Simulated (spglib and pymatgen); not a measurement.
CaFeO3: one structure

Space group Pnma (No. 62); a = 5.323 Å, b = 7.488 Å, c = 5.292 Å, α = β = γ = 90.00°

```
atom  site  symmetry       x       y       z
----  ----  --------  ------  ------  ------
Ca      4c       .m.  0.4648  0.2500  0.0065
Fe      4a        -1  0.0000  0.0000  0.0000
O       8d         1  0.2156  0.0325  0.2844
O       4c       .m.  0.0095  0.2500  0.9378
```

Problem. Which lines does a powder of this crystal give with Cu Kα radiation (λ = 1.54184 Å)?

Solution. Simulated powder pattern, Cu Kα, λ = 1.54184 Å (kinematic, ideal powder, no thermal factors, no anomalous dispersion; the 30 strongest lines at most, above 1 %, up to 2θ = 90°):

```
2θ (°)  I/Imax (%)    hkl
------  ----------  -----
23.71           19  (101)
23.77          8.9  (020)
26.57          2.1  (111)
33.67           25  (200)
33.82          100  (121)
33.87           24  (002)
39.90          2.1  (112)
39.94          2.3  (031)
41.63          1.7  (220)
41.80          1.6  (022)
48.51           43  (202)
48.64           23  (040)
50.11          1.6  (212)
54.54          3.2  (301)
54.71          3.7  (222)
54.80          3.2  (141)
54.82          1.3  (103)
56.02          2.5  (311)
60.31           16  (321)
60.46           10  (240)
60.57           22  (123)
60.59           10  (042)
70.80          4.6  (400)
71.14           20  (242)
71.27          4.7  (004)
76.06          1.8  (341)
80.84          2.9  (402)
81.04          5.7  (323)
81.18          3.1  (204)
81.23          7.1  (161)
```

Coordinates from mp-19115 of the Materials Project (computed, not measured). Worked out with spglib and pymatgen to 0.01 Å.
